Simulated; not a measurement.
SiF+, closed-shell singlet (lowest of 2S+1 = 1, 3, 5 at CCSD(T)/def2-TZVPP on PBE0 minima; our sources give no spin for the ground state, which may be another), most abundant isotopes (18.9984 and 27.9769 u). Constants from fifth-degree fits in 1/R to seven points on the lowest solution found; no spin–orbit coupling, no relativity up to Kr; ω_e x_e and α_e move by some per cent with the fit.

Frozen-core correlation. CBS: X⁻³ extrapolation of the correlation energy, Hartree–Fock from the larger set.

The values were computed with an electronic-structure code. Each number belongs to the level named beside it.

```tsv
level	r_e (Å)	ω_e (cm⁻¹)	ω_e x_e (cm⁻¹)	α_e (cm⁻¹)
PBE/def2-TZVPP	1.5565	982.3	4.83	0.00464
CCSD(T)/CBS(aug-cc-pV(Q+d)Z, aug-cc-pV(5+d)Z)	1.5317	1049.4	4.91	0.00463
```

Task: Derive the rotational constants, the centrifugal constant, the fundamental, the zero-point energy and the force constant.

Result: 
μ = 11.31481 u.
- PBE/def2-TZVPP: B_e = 16.8576/(μ r_e²) = 0.61498 cm⁻¹; B₀ = B_e − α_e/2 = 0.61266 cm⁻¹; D = 4B_e³/ω_e² = 9.64e-07 cm⁻¹; fundamental ω_e − 2ω_e x_e = 973 cm⁻¹; zero-point energy ω_e/2 − ω_e x_e/4 = 490 cm⁻¹; k = μ(2πcω_e)² = 643 N/m; the line J = 1 ← 0 at 2B₀ = 36.73 GHz
- CCSD(T)/CBS(aug-cc-pV(Q+d)Z, aug-cc-pV(5+d)Z): B_e = 16.8576/(μ r_e²) = 0.63502 cm⁻¹; B₀ = B_e − α_e/2 = 0.63270 cm⁻¹; D = 4B_e³/ω_e² = 9.30e-07 cm⁻¹; fundamental ω_e − 2ω_e x_e = 1040 cm⁻¹; zero-point energy ω_e/2 − ω_e x_e/4 = 523 cm⁻¹; k = μ(2πcω_e)² = 734 N/m; the line J = 1 ← 0 at 2B₀ = 37.94 GHz
